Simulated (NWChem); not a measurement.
System: CH6AlClSi; SMILES [CH3][Al]([SiH3])[Cl]

Computed with NWChem. Pople sets run with spherical d functions. Medium grid unless said otherwise, to which SCAN and Minnesota functionals are sensitive. The geometry was optimised at PBE-D3(BJ)/def2-SVP. Hybrids' shares of exact exchange are those that their runs print; pure functionals count as 0. The functionals differ in more than this share.

```
row             share of exact exchange  orbital gap (eV)
--------------  -----------------------  ----------------
PBE/6-31G*                         0.00              4.09
BP86/6-31G*                        0.00              4.13
B3LYP/6-31G*                       0.20              5.58
r2SCAN0/6-31G*                     0.25          withheld
PW6B95/6-31G*                      0.28              5.99
```

Q: Fit a straight line of the last column on the one before it, predict the withheld value, and compare with the run.

A: 
1. Means of the 4 shown rows: x = 0.120, y = 4.947. Slope Σ(x − x̄)(y − ȳ)/Σ(x − x̄)² = 0.4184/0.06080 = 6.882; intercept 4.122.
2. The shown rows scatter about the line by 0.053 (root mean square); the largest residual is +0.08, at B3LYP/6-31G*.
3. At x = 0.25 (r2SCAN0/6-31G*; inside the shown range) the line gives 5.84.
4. The run gives 6.27, +0.43 from the line, 8.1 times the scatter.
